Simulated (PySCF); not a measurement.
Gas-phase reaction: 3 BH + 2 B(OH)3 = (HBO2)3 + 2 BH3

Energies from PySCF (xtb for GFN2), thermal terms from the rigid-rotor harmonic-oscillator model, ideal gas at 1 bar. S°(298 K) at PBE0/def2-TZVP differs from the NASA 1993 table for (HBO2)3 (+10 J/mol/K); whether the harmonic model or the table's entry is off was not settled. † marks an energy on the PBE0/def2-TZVP geometry and frequencies; other levels use their own. MP2 and CCSD(T) freeze the core. 6-31G* has spherical d functions here. All species are closed-shell singlets. B3LYP is the form with VWN-RPA correlation. MP2 isn't extrapolated to the basis-set limit; its ΔH°(298 K) is -1481.5 kJ in def2-SVP and -1432.0 kJ in def2-TZVPP. CCSD(T) isn't extrapolated to the basis-set limit. The harmonic model lacks anharmonicity and excited electronic states, which grow with temperature; levels with a mode under 35 cm⁻¹ are left out. Internal rotation in B(OH)3, (HBO2)3 is treated as a harmonic vibration of one conformer, which makes the entropy rough.

| level | ΔE electronic, kJ | ΔH°(298 K), kJ | ΔS°(298 K), J/K | ΔG°(2000 K), kJ |
|---|---|---|---|---|
| B3LYP/6-31G* | -1536 | -1510 | -322 | -853 |
| BLYP/def2-TZVP† | -1403 | -1380 | -322 | -725 |
| CCSD(T)/def2-SVP† | -1403 | -1381 | -322 | -725 |
| GFN2-xTB | -1696 | -1681 | -317 | -1047 |
| HF/def2-TZVP† | -1361 | -1339 | -322 | -684 |
| MP2/def2-SVP† | -1504 | -1482 | -322 | -826 |
| PBE/def2-SVP | -1519 | -1498 | -321 | -846 |
| PBE0/def2-TZVP | -1475 | -1453 | -322 | -798 |
| r2SCAN/def2-TZVP† | -1515 | -1493 | -322 | -838 |
| ωB97M-V/def2-TZVP† | -1432 | -1410 | -322 | -754 |
| ωB97X-V/def2-TZVP† | -1454 | -1432 | -322 | -776 |
ΔH° is lowest at GFN2-xTB and highest at HF/def2-TZVP†. No reference value is set beside these.
